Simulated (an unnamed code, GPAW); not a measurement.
**How TiPbS3 (model structure) absorbs and reflects light**

Aim: the dielectric function of TiPbS3 (model structure), and the optical constants that follow from it. The cell was made here by substitution or stacking, whether or not such a phase is known. It was built so: All Hf replaced by Ti and O replaced by S in the Pm-3m structure of HfPbO3. The cell is first relaxed with the unnamed code.

Program: GPAW 26.7.0. Level of theory: DFT, PBE, plane-wave PAW (GPAW data sets), scalar-relativistic, RPA, optical limit. Results are calculated unless marked as measured.

### Step 1. The structure

The structure is cubic, space group Pm-3m (No. 221). The conventional cell has a = 4.890 Å, b = 4.890 Å, c = 4.890 Å, α = 90.00°, β = 90.00°, γ = 90.00°. Nearest to Pb lie 12 S at 3.46 Å. Nearest to Ti lie 6 S at 2.45 Å. Nearest to S lie 2 Ti at 2.45 Å. All Hf replaced by Ti and O replaced by S in the Pm-3m structure of HfPbO3. Farther neighbours and most contacts between anions are not listed.

### Step 2. Relaxation

The structure was built or cut out here, so it is relaxed before any spectrum is computed.

This step: DFT, PBE, plane-wave PAW, default files, scalar-relativistic, relaxation (unnamed code).

input.yaml

```yaml
crystal:
  lattice:
    - [4.89049671, 0.0, 0.0]
    - [0.0, 4.89049671, 0.0]
    - [0.0, 0.0, 4.89049671]
  atoms:
    - { symbol: Pb, position: [0.0, 0.0, 0.0] }
    - { symbol: Ti, position: [0.5, 0.5, 0.5] }
    - { symbol: S, position: [0.5, 0.5, 0.0] }
    - { symbol: S, position: [0.5, 0.0, 0.5] }
    - { symbol: S, position: [0.0, 0.5, 0.5] }
kpoints:
  mp_grid: { grid: [5, 5, 5] }
scf:
  occupations: { method: fermi_dirac, width: 0.05 }
hamiltonian:
  xc: pbe
output:
  forces: true
  stress: true
relax:
  f_tol: 0.02
  max_steps: 50
  cell: {}
```

Launch:

```console
dft run input.yaml --threads 1 --pin off --max-ram 4096MiB --backend cpu --events-out ev --progress --plain --runs-dir out
```

Numbers of over 12 decimals in the logs are rounded to 6 here.

The log of the run:

```text
Engine: dft, aarch64-unknown-linux-gnu
Pseudopotentials: kind: paw
Pseudopotential: Pb, paw, valence charge 14, recommended cutoff 420 eV (normal), Pb.paw
Pseudopotential: Ti, paw, valence charge 12, recommended cutoff 420 eV (normal), Ti.paw
Pseudopotential: S, paw, valence charge 6, recommended cutoff 420 eV (normal), S.paw
Functional definition: PBE
  parameter kappa = 0.804
  parameter beta = 0.066725
  exchange = pbe_x(kappa = kappa, mu = beta*pi^2/3)
  correlation = pbe_c(beta = beta)
Crystal: 5 atoms, lattice volume = 116.966 Å³
Basis set: ecut = 420 eV, 2301 PW (Γ), exchange–correlation on 72×72×72 points (8 copies of the dense FFT grid, shifted against one another)
Bands: 27, of which v1, the nominal top of the filled ones, is band 22 counted from 1 (21 counted from 0)
Symmetry: 48 space group operations
Space group: Pm-3m (ITA 221), of the structure as read, at distance tolerance 4.9e-5 Å
k-points: 10 of 125
Non-local potential: Pb, projectors of the file, l = 0: 2, l = 1: 2, l = 2: 2, l = 3: 2
Non-local potential: Ti, projectors of the file, l = 0: 3, l = 1: 2, l = 2: 3, l = 3: 1
Non-local potential: S, projectors of the file, l = 0: 2, l = 1: 2, l = 2: 2
PAW form: soft (Blöchl's): semilocal exchange-correlation on the pseudo side does not see the compensation charge
PAW one-centre angular grid: Pb, 590 points (default); XC on 64 Gauss nodes
PAW one-centre angular grid: Ti, 590 points (default); XC on 64 Gauss nodes
PAW one-centre angular grid: S, 110 points (default); XC on 64 Gauss nodes
Initial density: superposition of atomic densities (neutral atoms: chi_scale 0, normalization atom), corrected by the library's trained network
Initial wavefunctions: pseudopotential atomic-orbital guess
Functional: x = pbe(κ = 0.804, μ = 0.219515), c = pbe(β = 0.066725)
SCF iter   1: F=—  HF=-17116.007823 eV  |F-HF|=—  |Δ(HF+E_count)|=         —  Δρ=6.46e-3  dr2=7.57e-2  ethr=1.77e-3  ⟨swp⟩=6.9  Hψ=1317  notcnv=0
preconditioner: auto → Kerker (q_TF=auto, 2.318 Å⁻¹)  [metal: Δε(μ)=0.108 eV  Ē_g=9.995 eV  σ=0.050 eV  W_gap=0.48  n_scr=26 (ndim 8)  ℏωp=20.6 eV  f_vac=0.000  D(μ)=2.11/eV (n_scr^D=6)]
SCF iter   2: F=—  HF=-17116.002083 eV  |F-HF|=—  |Δ(HF+E_count)|=   5.74e-3  Δρ=2.97e-3  dr2=1.70e-2  ethr=1.72e-4  ⟨swp⟩=1.4  Hψ=359  notcnv=0
SCF iter   3: F=—  HF=-17116.000384 eV  |F-HF|=—  |Δ(HF+E_count)|=   1.70e-3  Δρ=3.69e-4  dr2=4.42e-4  ethr=3.86e-5  ⟨swp⟩=1.5  Hψ=279  notcnv=0
SCF iter   4: F=—  HF=-17116.000266 eV  |F-HF|=—  |Δ(HF+E_count)|=   1.18e-4  Δρ=1.82e-4  dr2=6.38e-5  ethr=1.00e-6  ⟨swp⟩=2.0  Hψ=354  notcnv=0
SCF iter   5: F=—  HF=-17116.000482 eV  |F-HF|=—  |Δ(HF+E_count)|=   2.15e-4  Δρ=2.94e-5  dr2=1.84e-6  ethr=1.45e-7  ⟨swp⟩=2.0  Hψ=354  notcnv=0
SCF iter   6: F=-17116.000482 eV  HF=-17116.000482 eV  |F-HF|=1.17e-8  |Δ(HF+E_count)|=   5.21e-8  Δρ=6.37e-6  dr2=4.76e-8  ethr=2.27e-10  ⟨swp⟩=3.1  Hψ=1156  notcnv=0
SCF 1 converged in 6 iterations: F = -17116.000482 eV  dr2 = 4.76e-8
  greatest PAW one-centre occupation: 0.999 electrons in one spin orbital (limit 2), on the Ti atom at site 1 (counted from 0), in its partial waves of l = 0
relax step   1: F+E_penalty+E_count = -17116.00048161 eV  Δ(F+E_penalty+E_count) = +0.000e0 eV  max|allowed force component| = 7.484e-29 eV/Å  Δτ_max = 0.0000 Å  P = -4.806 GPa  Ω = 116.966 Å³  (6 SCF iters, dr2 threshold 1.00e-7 eV, accepted)
Crystal: 5 atoms, lattice volume = 108.721 Å³
Basis set: ecut = 420 eV, 2103 PW (Γ), exchange–correlation on 72×72×72 points (8 copies of the dense FFT grid, shifted against one another)
Initial density: handed on by an earlier stage of this run
Initial wavefunctions: those handed on with the density
iter 1 solved again at ethr=8.17e-4 eV; its pass at ethr=3.10e-3 eV (dr2=3.60e-1 eV) is discarded
SCF iter   1: F=—  HF=-17116.176293 eV  |F-HF|=—  |Δ(HF+E_count)|=         —  Δρ=1.18e-2  dr2=3.57e-1  ethr=8.17e-4  ⟨swp⟩=1.0  Hψ=1678  notcnv=0
preconditioner: auto → Kerker (q_TF=auto, 2.346 Å⁻¹)  [metal: Δε(μ)=0.065 eV  Ē_g=10.082 eV  σ=0.050 eV  W_gap=0.30  n_scr=26 (ndim 8)  ℏωp=21.4 eV  f_vac=0.000  D(μ)=3.30/eV (n_scr^D=26)]
SCF iter   2: F=—  HF=-17116.143684 eV  |F-HF|=—  |Δ(HF+E_count)|=   3.26e-2  Δρ=5.24e-3  dr2=8.87e-2  ethr=8.12e-4  ⟨swp⟩=2.0  Hψ=314  notcnv=0
SCF iter   3: F=—  HF=-17116.132881 eV  |F-HF|=—  |Δ(HF+E_count)|=   1.08e-2  Δρ=2.31e-3  dr2=7.84e-3  ethr=2.02e-4  ⟨swp⟩=2.0  Hψ=346  notcnv=0
SCF iter   4: F=—  HF=-17116.132561 eV  |F-HF|=—  |Δ(HF+E_count)|=   3.20e-4  Δρ=1.31e-3  dr2=4.64e-3  ethr=1.78e-5  ⟨swp⟩=2.0  Hψ=393  notcnv=0
SCF iter   5: F=—  HF=-17116.132224 eV  |F-HF|=—  |Δ(HF+E_count)|=   3.37e-4  Δρ=6.68e-4  dr2=1.25e-3  ethr=1.05e-5  ⟨swp⟩=1.0  Hψ=270  notcnv=0
SCF iter   6: F=—  HF=-17116.132108 eV  |F-HF|=—  |Δ(HF+E_count)|=   1.16e-4  Δρ=1.21e-4  dr2=4.23e-5  ethr=2.83e-6  ⟨swp⟩=1.0  Hψ=270  notcnv=0
SCF iter   7: F=—  HF=-17116.132210 eV  |F-HF|=—  |Δ(HF+E_count)|=   1.02e-4  Δρ=1.29e-5  dr2=3.15e-7  ethr=1.14e-9  ⟨swp⟩=3.7  Hψ=1168  notcnv=0
SCF iter   8: F=-17116.132210 eV  HF=-17116.132210 eV  |F-HF|=4.56e-9  |Δ(HF+E_count)|=   7.43e-8  Δρ=2.72e-6  dr2=1.70e-8  ethr=7.16e-10  ⟨swp⟩=2.2  Hψ=850  notcnv=0
SCF 2 converged in 8 iterations: F = -17116.132210 eV  dr2 = 1.70e-8
relax step   2: F+E_penalty+E_count = -17116.13221005 eV  Δ(F+E_penalty+E_count) = -1.317e-1 eV  max|allowed force component| = 5.049e-30 eV/Å  Δτ_max = 0.0000 Å  P = +0.028 GPa  Ω = 108.721 Å³  energy of the carried Pulay correction = +6.000e-4 eV  (8 SCF iters, dr2 threshold 5.00e-7 eV, accepted)
Basis set: ecut = 420 eV, 2103 PW (Γ), exchange–correlation on 64×64×64 points (8 copies of the dense FFT grid, shifted against one another)
Initial wavefunctions: pseudopotential atomic-orbital guess (no wavefunctions were taken with the density)
iter 1 solved again at ethr=4.70e-8 eV; its pass at ethr=3.10e-3 eV (dr2=2.07e-5 eV) is discarded
SCF iter   1: F=—  HF=-17116.131456 eV  |F-HF|=—  |Δ(HF+E_count)|=         —  Δρ=7.03e-5  dr2=9.08e-7  ethr=4.70e-8  ⟨swp⟩=3.1  Hψ=2014  notcnv=0
preconditioner: auto → Resta (q_TF=auto, 2.346 Å⁻¹)  ε∞=5.4  [insulator: Δε(μ)=0.666 eV  Ē_g=10.221 eV  σ=0.050 eV  W_gap=0.54  n_scr=26 (ndim 8)  ℏωp=21.4 eV  f_vac=0.000  D(μ)=3.41/eV (n_scr^D=26)  ε∞_Penn≈5.4]
SCF iter   2: F=—  HF=-17116.131597 eV  |F-HF|=—  |Δ(HF+E_count)|=   1.41e-4  Δρ=3.56e-5  dr2=2.08e-7  ethr=2.06e-9  ⟨swp⟩=2.0  Hψ=487  notcnv=0
SCF iter   3: F=—  HF=-17116.131597 eV  |F-HF|=—  |Δ(HF+E_count)|=   2.64e-7  Δρ=4.79e-6  dr2=7.17e-9  ethr=4.73e-10  ⟨swp⟩=3.0  Hψ=574  notcnv=0
SCF iter   4: F=—  HF=-17116.131597 eV  |F-HF|=—  |Δ(HF+E_count)|=   5.77e-9  Δρ=5.51e-7  dr2=4.26e-10  ethr=1.63e-11  ⟨swp⟩=2.8  Hψ=485  notcnv=0
iter 5 did not close the SCF: its close was put off for the readings that it lacked (scf_convergence_deferred on its scf_iter line)
SCF iter   5: F=-17116.131597 eV  HF=-17116.131597 eV  |F-HF|=1.46e-11  |Δ(HF+E_count)|=  1.38e-10  Δρ=1.36e-7  dr2=1.86e-11  ethr=1.00e-12  ⟨swp⟩=2.5  Hψ=364  notcnv=0
SCF iter   6: F=-17116.131597 eV  HF=-17116.131597 eV  |F-HF|=0.00e0  |Δ(HF+E_count)|=  2.18e-11  Δρ=3.84e-8  dr2=2.07e-12  ethr=1.00e-12  ⟨swp⟩=3.0  Hψ=862  notcnv=0
SCF 3 converged in 6 iterations: F = -17116.131597 eV  dr2 = 2.07e-12
relax step   3: F+E_penalty+E_count = -17116.13159728 eV  Δ(F+E_penalty+E_count) = +6.128e-4 eV  max|allowed force component| = 4.681e-30 eV/Å  Δτ_max = 0.0000 Å  P = +0.030 GPa  Ω = 108.721 Å³  stress off target by 2.96e-2 GPa  SCF on the basis re-selected at this cell (its energy is not comparable with the rows above)  (6 SCF iters)
basis re-selected at this cell: Δ(F+E_penalty+E_count) = +6.128e-4 eV, ΔP = +0.001 GPa vs the last step (what re-selecting the basis moved, of the pressure what is left beyond the Pulay correction that the steps carried, after the strain that the cell walked since its last selection, with what the two solves' SCF thresholds leave and, on support functions, any second-order correction that the steps lacked; it is no measure of the basis error at this ecutwfc). The dense FFT grid was sized anew with the basis: this SCF ran on 32×32×32 points, the steps before it on 36×36×36, so part of this shift can come from that change (see relax.cell in the input reference). [rest of the remark cut]
SCF converged after 6 iterations
Free energy (F): -17116.131597 eV
Harris-Foulkes:  -17116.131597 eV  (|F-HF|=0.00e0)
Internal energy: -17116.104830 eV  (E = F + TS)
E sigma→0 (E₀):  -17116.118214 eV
Entropy (-TS):   -0.026767 eV (-5.353 meV/atom)
Fermi energy:    8.271984 eV
--- Per-component energies (eV) ---
  E_band       = -266.044587
  E_kinetic    = 877.575786
  E_local      = -2556.897242  (includes V_loc(G=0)·N_el)
  E_nonlocal   = 441.173886
  E_hartree    = 1001.276775
  E_xc         = -610.221700
  E_vxc        = -517.282231  (∫ρ·V_xc dr)
  E_paw        = -13249.836529  (= ΣΔE_a)
  E_vpaw       = -513.168493  (= ΣTr[D̂ρ^β])
  E_aug_tail   = 0.000195  (compensation charges beyond the density's cutoff)
  E_ewald      = -3019.176001
  E_smearing   = -0.026767  (= −TS)
  E_closure    = 0.000000  (closes the sum)
  Σ components = -17116.131597   (vs F -17116.131597, Δ=0.00e0)
--- Forces (eV/Å), atoms counted from 1 ---
  atom   1  Pb     0.00000000     0.00000000     0.00000000
  atom   2  Ti    -0.00000000    -0.00000000     0.00000000
  atom   3  S      0.00000000     0.00000000     0.00000000
  atom   4  S      0.00000000     0.00000000     0.00000000
  atom   5  S     -0.00000000     0.00000000     0.00000000
  max |Σ_I F_I| component: 8.15e-30 eV/Å
--- Stress (GPa, compression-positive) ---
        0.029649      -0.000000       0.000000
       -0.000000       0.029649      -0.000000
        0.000000      -0.000000       0.029649
  P = ⅓ Tr σ = 0.0296 GPa (0.296 kbar)
--- Relaxed structure (2 steps of the walk, 2 accepted, 1 SCFs on fresh bases) ---
  F+E_penalty+E_count = -17116.13159728 eV   max|allowed force component| = 4.681e-30 eV/Å   (the final SCF, on the basis selected at the relaxed cell)
  cell:  # Å, volume = 108.7210 Å³
    - [4.772777, 0, 0]
    - [0, 4.772777, 0]
    - [0, 0, 4.772777]
  atoms:
    - { symbol: Pb, position: [0, 0, 0] }
    - { symbol: Ti, position: [0.5, 0.5, 0.5] }
    - { symbol: S, position: [0.5, 0.5, 0] }
    - { symbol: S, position: [0.5, 0, 0.5] }
    - { symbol: S, position: [0, 0.5, 0.5] }
```

Run time: 6.1 s. Hardware: 1 thread of Arm Neoverse V2, shared host; peak memory 0.38 GiB.

The steps of the relaxation:

```
step  energy less that of the first step (eV)  largest force component (eV/Å)  pressure (GPa)  volume (Å³)
   1                                   0.0000                          0.0000           -4.81       116.97
   2                                  -0.1317                          0.0000            0.03       108.72
  3*                                  -0.1311                          0.0000            0.03       108.72
```

Relaxation steps marked * repeat the geometry before them on a plane-wave basis chosen anew for their cell, so energy and pressure can jump there.

The run keeps the 48 symmetry operations that it works with, so distortions that break them were not tested.

```
conventional cell, symmetrised  before  after  change
                         a (Å)   4.890  4.773  -2.4 %
                         b (Å)   4.890  4.773  -2.4 %
                         c (Å)   4.890  4.773  -2.4 %
              volume (Å³/atom)   23.39  21.74  -7.0 %
```

The relaxed structure:

```
Pb Ti S
1.0
     4.77278    0.00000    0.00000
     0.00000    4.77278    0.00000
     0.00000    0.00000    4.77278
Pb Ti S
1 1 3
Direct
  0.00000 0.00000 0.00000
  0.50000 0.50000 0.50000
  0.50000 0.50000 0.00000
  0.50000 0.00000 0.50000
  0.00000 0.50000 0.50000
```

The relaxation ends with a pressure of 0.03 GPa.

[end of part 1 of 3]

[Machine, clock and banner lines and Python warnings are left out of the logs.]

[Logs are printed without paths, hosts, clocks, repeated set-up lines and the standing remarks that a program may print on its own settings, such as how far it seeks lower states.]

[Hosts, paths, dates, database ids (printed as entryN), source tags and the programs' standing remarks are cut or masked in the printed files.]
